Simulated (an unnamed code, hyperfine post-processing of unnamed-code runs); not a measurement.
# Li2MnF4: paramagnetic NMR shifts, part 2 of 2

Wanted: contact shifts and dipolar anisotropies of 7Li and 19F in paramagnetic Li2MnF4 at 320 K.

DFT, PBEsol+U, plane-wave PAW, default files, collinear spin, scalar-relativistic.

So far. Step 2 (The ferromagnetic state): Spin density in the ac plane of the conventional cell at fractional y = 0.000, with atoms of Mn and F and Li within 0.2 Å of it.

### 3. One ion reversed at a time

Above the ordering point the moments are not free: their couplings set the Weiss constant, which scales every shift. Reversing one ion measures these couplings, and shows at once how much of each shift that ion sends.

Contents of input.yaml:

```yaml
crystal:
  lattice:
    - [-3.270013, 3.314768, 3.442477]
    - [3.270013, -3.314768, 3.442477]
    - [3.270013, 3.314768, -3.442477]
  atoms:
    - { symbol: Mn, position: [0.088642755, 0.088642755, 0.0], spin: -4.1 }
    - { symbol: Mn, position: [0.3338021205, 0.8338021205, 0.5], spin: 4.2 }
    - { symbol: F, position: [0.9392647736, 0.2261885015, 0.7130762721] }
    - { symbol: F, position: [0.9843107013, 0.7920877339, 0.1922229674] }
    - { symbol: F, position: [0.5998647665, 0.7920877339, 0.8077770326] }
    - { symbol: F, position: [0.5131122294, 0.2261885015, 0.2869237279] }
    - { symbol: F, position: [0.042962359, 0.7349317595, 0.6919694005] }
    - { symbol: F, position: [0.042962359, 0.3509929584, 0.3080305995] }
    - { symbol: F, position: [0.4749337217, 0.2621185727, 0.787184851] }
    - { symbol: F, position: [0.4749337217, 0.6877488708, 0.212815149] }
    - { symbol: Li, position: [0.2802678672, 0.4971777738, 0.7830900933] }
    - { symbol: Li, position: [0.7140876805, 0.4971777738, 0.2169099067] }
    - { symbol: Li, position: [0.7473394724, 0.4659549182, 0.7186154458] }
    - { symbol: Li, position: [0.7473394724, 0.0287240267, 0.2813845542] }
magnetization:
  spin_polarized: true
kpoints:
  mp_grid: { grid: [5, 5, 5] }
scf:
  lower_state_search: "off"
  occupations: { method: fermi_dirac, width: 0.02 }
hamiltonian:
  xc: pbesol
  hubbard: [{ species: Mn, l: d, u_eff: 3 }]
output:
  efg:
    contact_densities: true
    quadrupole_moments_barn: { Mn: 0.33, Li: -0.0401 }
  forces: false
```

Run with:

```console
$ dft run input.yaml --threads 4 --pin off --max-ram 8192MiB --backend cpu --events-out ev --progress --plain --runs-dir out
```

Log:

```text
[a pick of lines, long numbers rounded; other set-up, energy and force rows are left out]
[...]
atom   1  Mn V_zz =    +5.667288   η = 0.7855   by run symmetry: allowed   C_q = +45.2214 MHz
[...]
atom   2  Mn V_zz =    +5.037857   η = 0.6702   by run symmetry: allowed   C_q = +40.1989 MHz
[...]
atom   3  F  V_zz =    +3.965297   η = 0.1851   by run symmetry: allowed
[...]
atom   4  F  V_zz =    +3.002310   η = 0.8557   by run symmetry: allowed
[...]
atom   5  F  V_zz =    +3.002310   η = 0.8557   by run symmetry: allowed
[...]
atom   6  F  V_zz =    +3.965297   η = 0.1851   by run symmetry: allowed
[...]
atom   7  F  V_zz =    +2.912422   η = 0.9398   by run symmetry: allowed
[...]
atom   8  F  V_zz =    +2.912422   η = 0.9398   by run symmetry: allowed
[...]
atom   9  F  V_zz =    +3.835118   η = 0.2129   by run symmetry: allowed
[...]
atom  10  F  V_zz =    +3.835118   η = 0.2129   by run symmetry: allowed
[...]
atom  11  Li V_zz =    -0.087255   η = 0.2218   by run symmetry: allowed   C_q = +0.0846 MHz
[...]
atom  12  Li V_zz =    -0.087255   η = 0.2218   by run symmetry: allowed   C_q = +0.0846 MHz
[...]
atom  13  Li V_zz =    -0.072041   η = 0.1439   by run symmetry: allowed   C_q = +0.0699 MHz
[...]
atom  14  Li V_zz =    -0.072041   η = 0.1439   by run symmetry: allowed   C_q = +0.0699 MHz
[...]
Occupation matrices written to <dir>
```

Run time: 48 s. Hardware: 4 threads of Arm Neoverse N1, shared host; peak memory 0.84 GiB; 3.1 min of CPU time.

The parallel state has -14966.4010 eV at zero smearing. Each flip reverses one ion with all its periodic images. It gives an energy and, by half the change of the contact field, the share of that set of ions in each shift at 320 K (ppm; atoms of one site can get unlike shares):

| atom reversed | energy (eV) | change (meV) | Li(1) | Li(2) | F(1) | F(2) | F(3) | F(4) |
| --- | --- | --- | --- | --- | --- | --- | --- | --- |
| Mn1 | -14966.4065 | -5.5 | 121 | 122 | 13100 | 10000 | 12500 | 1450 |
| Mn2 | -14966.4065 | -5.5 | 117 | 132 | 1180 | 12800 | 10800 | 13000 |

In mean-field theory Θ = ΔE (S + 1) / (6 S k_B), as a plain mean over the flips, not weighted by how often each ion occurs: Θ = -15 K. Couplings between an ion and its own images are missing, but in this cell they lie beyond the nearest magnetic neighbours. Θ = 0 is used for the shifts.

### 4. Other levels of theory

Spin transfer to the ligands hangs on how far the functional delocalises the open shell, so other levels show how much the fields depend on it.

Contact fields (T) with all moments parallel; times on 4 threads of Arm Neoverse N1, shared host. Each level takes the cutoff that its files ask for.

| level | moment (μB) | time | Li(1) | Li(2) | F(1) | F(2) | F(3) | F(4) |
| --- | --- | --- | --- | --- | --- | --- | --- | --- |
| PBEsol +U Mn 3 eV | 10.00 | 45 s | 0.0485 | 0.0518 | 2.92 | 4.65 | 4.74 | 2.95 |
| PBEsol +U Mn 5 eV | 10.00 | 48 s | 0.0424 | 0.0451 | 2.65 | 4.29 | 4.38 | 2.68 |
| r2SCAN | 10.00 | 88 s | 0.0364 | 0.0407 | 3.80 | 5.80 | 5.93 | 3.84 |

### 5. Scaling to the paramagnet

The shift is δ = B · g μB (S + 1) / (3 k_B (T − Θ)) with g = 2; at 320 K and Θ = 0 K one tesla gives 4898 ppm. The anisotropy is a sum over point dipoles on the Mn ions, scaled alike; on atoms bound to Mn, spin in their own p shell adds an anisotropy that this leaves out.

| site | nucleus | δ_iso (ppm) | with the calculated Θ | reduced anisotropy (ppm) | asymmetry |
| --- | --- | --- | --- | --- | --- |
| Li(1) | 7Li | 237 | 227 | 2150 | 0.84 |
| Li(2) | 7Li | 254 | 243 | 2070 | 0.84 |
| F(1) | 19F | 14300 | 13700 | 3670 | 0.31 |
| F(2) | 19F | 22800 | 21800 | 4820 | 0.58 |
| F(3) | 19F | 23200 | 22200 | 4930 | 0.62 |
| F(4) | 19F | 14500 | 13800 | 3730 | 0.34 |

The reduced anisotropy is δ_zz − δ_iso, with zz the principal value farthest from δ_iso. The Weiss constant adds its own doubt: exchange couplings from semilocal functionals with a U can miss even their sign, and a Θ lower by 100 K would lower every shift by 24 %.

7Li MAS at 2.35 T (38.9 MHz), 40 kHz, 320 K; contact and dipolar shift alone, no orbital or quadrupolar part; lines under 1.5 % of the strongest are left out. NMR lines, with heights relative to the strongest:

| position (ppm) | label | intensity |
| --- | --- | --- |
| -2848.3 | Li(1) -3 | 1.9 |
| -2831.9 | Li(2) -3 | 1.7 |
| -1819.7 | Li(1) -2 | 10 |
| -1803.3 | Li(2) -2 | 9.4 |
| -791.1 | Li(1) -1 | 47 |
| -774.7 | Li(2) -1 | 45 |
| 237.5 | Li(1) centre | 95 |
| 253.8 | Li(2) centre | 100 |
| 1266.1 | Li(1) +1 | 40 |
| 1282.4 | Li(2) +1 | 39 |
| 2294.7 | Li(1) +2 | 13 |
| 2311.0 | Li(2) +2 | 12 |
| 3323.2 | Li(1) +3 | 2.3 |
| 3339.6 | Li(2) +3 | 2.0 |

### 6. Outcome

```json
{
  "spin of Mn": "2.50",
  "Weiss constant, mean field (rough, not used)": "-15 K",
  "7Li contact shift at 320 K, Θ = 0 K": "237, 254 ppm",
  "19F contact shift at 320 K, Θ = 0 K": "14300, 22800, 23200, 14500 ppm"
}
```

**Reading.** At 320 K the Mn moments shift 7Li on Li(1) by 237 ppm, 7Li on Li(2) by 254 ppm, 19F on F(1) by 14300 ppm, 19F on F(2) by 22800 ppm, 19F on F(3) by 23200 ppm and 19F on F(4) by 14500 ppm, scaled with a pure Curie law. No measured Weiss constant is at hand, and the one from single flips is too rough to scale with, so the shifts are given for a pure Curie law; each 30 K of Θ would move them by about 9 %. The calculated Θ of -15 K would multiply them by 0.96. Over the levels shown that keep the moment, the field at Li(1) runs from 0.0364 T (r2SCAN) to 0.0485 T (PBEsol +U Mn 3 eV). 2 further runs of this session (trial settings, or flips that did not finish) are not shown. All this holds only well above the ordering temperature and the strongest exchange, neither of which is computed. The orbital (chemical) shift and the pseudocontact shift from g anisotropy are not included. For anions bound to the magnetic ion the point-dipole anisotropy lacks the spin in their own p orbitals, and their lines are broad and relax fast. The dipole sum is for a spherical crystallite; bulk susceptibility, which broadens real lines, and quadrupolar couplings are left out.

[Logs are printed without paths, hosts, clocks, repeated set-up lines and the standing remarks that a program may print on its own settings, such as how far it seeks lower states.]

[Hosts, paths, dates, database ids (printed as entryN), source tags and the programs' standing remarks are cut or masked in the printed files.]
